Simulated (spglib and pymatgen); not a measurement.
## Yb2ZnS4: a form to analyse

The cell below is in an arbitrary setting: basis, origin, orientation and order of atoms are not standard.

```yaml
crystal:
  lattice:
    - [-13.77450, 0.00000, 0.00000]
    - [-13.77450, 8.06647, 6.29791]
    - [0.00000, 0.00000, -6.29791]
  atoms:
    - { symbol: S, position: [0.69446, 0.69327, 0.19477] }
    - { symbol: S, position: [0.18536, 0.96214, 0.44814] }
    - { symbol: S, position: [0.00076, 0.46214, 0.44814] }
    - { symbol: S, position: [0.99166, 0.73101, 0.73191] }
    - { symbol: S, position: [0.15918, 0.46214, 0.95379] }
    - { symbol: S, position: [0.65672, 0.23101, 0.73191] }
    - { symbol: S, position: [0.19446, 0.69327, 0.19417] }
    - { symbol: S, position: [0.50076, 0.46214, 0.47854] }
    - { symbol: S, position: [0.49166, 0.73101, 0.73251] }
    - { symbol: S, position: [0.68536, 0.96214, 0.47854] }
    - { symbol: S, position: [0.02940, 0.19327, 0.19477] }
    - { symbol: S, position: [0.02694, 0.96214, 0.95379] }
    - { symbol: S, position: [0.52694, 0.96214, 0.97289] }
    - { symbol: S, position: [0.52940, 0.19327, 0.19417] }
    - { symbol: S, position: [0.65918, 0.46214, 0.97289] }
    - { symbol: S, position: [0.15672, 0.23101, 0.73251] }
    - { symbol: Yb, position: [0.34306, 0.71214, 0.96334] }
    - { symbol: Yb, position: [0.34306, 0.21214, 0.96334] }
    - { symbol: Yb, position: [0.84306, 0.71214, 0.46334] }
    - { symbol: Yb, position: [0.82566, 0.46214, 0.21902] }
    - { symbol: Yb, position: [0.32566, 0.46214, 0.70766] }
    - { symbol: Yb, position: [0.84306, 0.21214, 0.46334] }
    - { symbol: Yb, position: [0.36046, 0.96214, 0.21902] }
    - { symbol: Yb, position: [0.86046, 0.96214, 0.70766] }
    - { symbol: Zn, position: [0.49983, 0.46214, 0.11676] }
    - { symbol: Zn, position: [0.68629, 0.96214, 0.11676] }
    - { symbol: Zn, position: [0.99983, 0.46214, 0.80992] }
    - { symbol: Zn, position: [0.18629, 0.96214, 0.80992] }
```

Task: Determine the space group and list the independent atoms.

Result: Orthorhombic, point group mmm, Pearson symbol oP28; the primitive cell holds 28 atoms. Sites, in one of the equivalent choices of origin:

Space group Pnma (No. 62); a = 13.774 Å, b = 8.066 Å, c = 6.298 Å, α = β = γ = 90.00°

```csv
atom,site,symmetry,x,y,z
Yb,4a,-1,0.0000,0.0000,0.0000
Yb,4c,.m.,0.2326,0.7500,0.4943
Zn,4c,.m.,0.0932,0.2500,0.4034
S,4c,.m.,0.0923,0.2500,0.7652
S,4c,.m.,0.4339,0.2500,0.2405
S,8d,1,0.1675,0.0189,0.2497
```

The structure is the DFT-relaxed one (GGA, GGA+U or r2SCAN) of Materials Project entry mp-1193115. Analysis: spglib and pymatgen, 0.01 Å.
